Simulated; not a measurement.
Output of an unnamed-code run (abridged):

```
WARN dft: RAYON_NUM_THREADS=1 ignored (pool sized by the plan → 1); use --threads N
Pseudopotentials: kind: paw
Pseudopotential: Tl, paw, valence charge 13
Pseudopotential: I, paw, valence charge 17
Crystal: 4 atoms, lattice volume = 535.531 Å³
Basis set: ecut = 420 eV, 10465 PW (Γ), exchange–correlation on 72×80×240 points (8 copies of the dense FFT grid, shifted against one another)
Bands: 36, of which v1, the nominal top of the filled ones, is band 30 counted from 1 (29 counted from 0)
Symmetry: 4 space group operations
Space group: Pmn21 (ITA 31), of the structure as read, at distance tolerance 8.1e-5 Å
k-points: 9 of 25 (time reversal used)
Initial density: superposition of atomic densities (neutral atoms: chi_scale 0, normalization atom), corrected by the library's trained network
Initial wavefunctions: pseudopotential atomic-orbital guess
Eigensolver: davidson
Functional: x = pbe(κ = 0.804, μ = 0.2195149727645171), c = pbe(β = 0.06672455060314922)
SCF iter   1: F=—  HF=-37916.430762 eV  |F-HF|=—  |Δ(HF+E_count)|=         —  Δρ=4.93e-4  dr2=2.70e-3  ethr=1.77e-3  ⟨swp⟩=9.0  Hψ=1519  notcnv=0
all-band conjugate gradients solve this SCF's bands
preconditioner: auto → Resta (q_TF=auto, 1.894 Å⁻¹)
SCF iter   2: F=—  HF=-37916.428407 eV  |F-HF|=—  |Δ(HF+E_count)|=   2.35e-3  S|Δr|=    0.00e0  Δρ=2.57e-4  dr2=7.01e-4  ethr=4.50e-6  ⟨swp⟩=2.9  Hψ=699  notcnv=0
SCF iter   3: F=—  HF=-37916.428768 eV  |F-HF|=—  |Δ(HF+E_count)|=   3.60e-4  S|Δr|=    0.00e0  Δρ=1.19e-4  dr2=1.15e-4  ethr=1.17e-6  ⟨swp⟩=2.1  Hψ=488  notcnv=0
SCF iter   4: F=—  HF=-37916.428758 eV  |F-HF|=—  |Δ(HF+E_count)|=   1.01e-5  S|Δr|=    0.00e0  Δρ=3.67e-5  dr2=6.42e-6  ethr=1.92e-7  ⟨swp⟩=2.2  Hψ=505  notcnv=0
SCF iter   5: F=—  HF=-37916.428730 eV  |F-HF|=—  |Δ(HF+E_count)|=   2.72e-5  S|Δr|=    0.00e0  Δρ=9.43e-6  dr2=6.53e-7  ethr=1.07e-8  ⟨swp⟩=2.8  Hψ=558  notcnv=0
SCF iter   6: F=—  HF=-37916.428731 eV  |F-HF|=—  |Δ(HF+E_count)|=   6.04e-7  S|Δr|=    0.00e0  Δρ=3.75e-6  dr2=1.85e-7  ethr=1.67e-10  ⟨swp⟩=11.1  Hψ=1689  notcnv=0
SCF iter   7: F=-37916.428731 eV  HF=-37916.428731 eV  |F-HF|=6.32e-9  |Δ(HF+E_count)|=   3.10e-8  S|Δr|=    0.00e0  Δρ=9.94e-7  dr2=5.85e-9  ethr=1.67e-10  ⟨swp⟩=4.4  Hψ=1093  notcnv=0
SCF 1 converged in 7 iterations: F = -37916.428731 eV  dr2 = 5.85e-9
SCF converged after 7 iterations
Stability not checked (fill_not_monotonic)
Free energy (F): -37916.428731 eV
Harris-Foulkes:  -37916.428731 eV  (|F-HF|=6.32e-9)
Internal energy: -37916.428731 eV  (E = F + TS)
E sigma→0 (E₀):  -37916.428731 eV
Fermi energy:    -0.695712 eV
Step filling:    the computed levels leave a gap of 3.1823 eV = 31.8 smearing widths
--- Per-component energies (eV) ---
  E_band       = -1269.184528
  E_kinetic    = 1037.499050
  E_local      = -21158.440438  (includes V_loc(G=0)·N_el)
  E_nonlocal   = 454.090076
  E_hartree    = 10154.296691
  E_xc         = -715.852916
  E_vxc        = -538.069336  (∫ρ·V_xc dr)
  E_paw        = -29957.154568  (= ΣΔE_a)
  E_vpaw       = -1372.857816  (= ΣTr[D̂ρ^β])
  E_aug_tail   = 0.000045  (compensation charges beyond the density's cutoff)
  E_ewald      = 2269.133329
  E_smearing   = 0.000000  (= −TS)
  E_closure    = 0.000000  (closes the sum)
  Σ components = -37916.428731   (vs F -37916.428731, Δ=0.00e0)
--- Forces (eV/Å), atoms counted from 1 ---
  atom   1  Tl    -0.00000000    -0.01491359    -0.21091801
  atom   2  Tl    -0.00000000    -0.01491359     0.21091801
  atom   3  I      0.00000000     0.01492000    -0.04098987
  atom   4  I      0.00000000     0.01492000     0.04098987
  max |Σ_I F_I| component: 1.28e-5 eV/Å
--- Stress (GPa, compression-positive) ---
       -0.273492       0.000000       0.000000
        0.000000      -0.396140       0.000000
        0.000000       0.000000      -0.270428
  P = ⅓ Tr σ = -0.3134 GPa (-3.134 kbar)
  The stress holds the Pulay correction. Without it, at fixed plane waves, as pw.x and ABINIT print it: P = -0.3201 GPa
--- Band table (eV; the first three rows and the last of 9) ---
  k-point 0: bands = ["-45.4824", "-45.4824", "-45.4822", "-45.4822", "-45.4628", "-45.4628", "-45.4555", "-45.4555", "-45.4508", "-45.4508", "-13.1470", "-13.1107", "-12.3161", "-12.3001", "-12.2997", "-12.2978", "-12.2915", "-12.2903", "-12.2887", [...]
  k-point 1: bands = ["-45.4824", "-45.4824", "-45.4822", "-45.4822", "-45.4628", "-45.4628", "-45.4555", "-45.4555", "-45.4508", "-45.4508", "-13.1363", "-13.1075", "-12.3074", "-12.3006", "-12.3003", "-12.2976", "-12.2904", "-12.2888", "-12.2887", [...]
  k-point 2: bands = ["-45.4824", "-45.4824", "-45.4822", "-45.4822", "-45.4628", "-45.4628", "-45.4555", "-45.4555", "-45.4508", "-45.4508", "-13.1158", "-13.1052", "-12.3015", "-12.3014", "-12.2975", "-12.2971", "-12.2884", "-12.2884", "-12.2879", [...]
  k-point 8: bands = ["-45.4823", "-45.4823", "-45.4822", "-45.4822", "-45.4628", "-45.4628", "-45.4555", "-45.4555", "-45.4508", "-45.4508", "-13.1221", "-13.1190", "-12.3086", "-12.3081", "-12.2971", "-12.2966", "-12.2909", "-12.2904", "-12.2781", [...]
```

The structure:

```xyz
4
Lattice="5.0578 0.0000 0.0000 0.0000 5.9748 0.0000 0.0000 0.0000 17.7214" Properties=species:S:1:pos:R:3 pbc="T T T"
Tl     3.7933     5.2119    10.7214
Tl     1.2644     2.2244     7.0000
I      1.2644     3.0012    10.3082
I      3.7933     0.0137     7.4132
```

**Question.** Write an input that gives this output.

**Answer.** Other spellings and defaults could give the same log, and not every line can be read from it. The input that was run (DFT, PBE, plane waves, default PAW files):

Input for the unnamed code:
```yaml
crystal:
  lattice:
    - [5.05778000, 0.00000000, 0.00000000]
    - [0.00000000, 5.97485000, 0.00000000]
    - [0.00000000, 0.00000000, 17.72138800]
  atoms:
    - { symbol: Tl, position: [0.75000000, 0.87230000, 0.60499700] }
    - { symbol: Tl, position: [0.25000000, 0.37230000, 0.39500300] }
    - { symbol: I, position: [0.25000000, 0.50230000, 0.58168300] }
    - { symbol: I, position: [0.75000000, 0.00230000, 0.41831700] }
basis:
  ecutwfc: 420.0
kpoints:
  mp_grid:
    grid: [5, 5, 1]
hamiltonian:
  xc: pbe
  pseudopotentials:
    kind: paw
scf:
  occupations:
    method: cold
    width: 0.1
output:
  forces: true
  eigenvalues: true
  stress: true
```

The starting cell was generated: these elements placed on a structure prototype, without a prior relaxation; it need not be a known phase or ordering of this composition. Spin-orbit coupling is off.

The unnamed code is a quantum-chemistry and plane-wave program.
